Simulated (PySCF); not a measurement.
The numbers are results of PySCF 2.14.0 with PBE-D3(BJ)/def2-TZVP // PBE0-D3(BJ)/def2-TZVP, not measurements. Isolated molecules, 0 K electronic values unless said otherwise. Excitations are Tamm–Dancoff values on a coarser integration grid. The basis has no diffuse functions, so Rydberg states are missing or too high.

Reference species (SMILES): `[Si](F)(Cl)(F)F` (neutral, multiplicity 1).

- S1 oscillator strength = 0.018
- S1 excitation (TDA) = 8.45 eV
- HOMO–LUMO gap = 8.24 eV

Changed species: `F[Si](F)(F)F` (0 of 4 F replaced by Cl; the reference has 1 of 4 F replaced by Cl).

Q: Give the shifts of the S1 oscillator strength, S1 excitation (TDA) and HOMO–LUMO gap.

A: the S1 oscillator strength decreases by 0.018, to 0.000; the S1 excitation (TDA) increases by 1.72 eV, to 10.17 eV; the HOMO–LUMO gap goes up by 1.82 eV, to 10.06 eV.
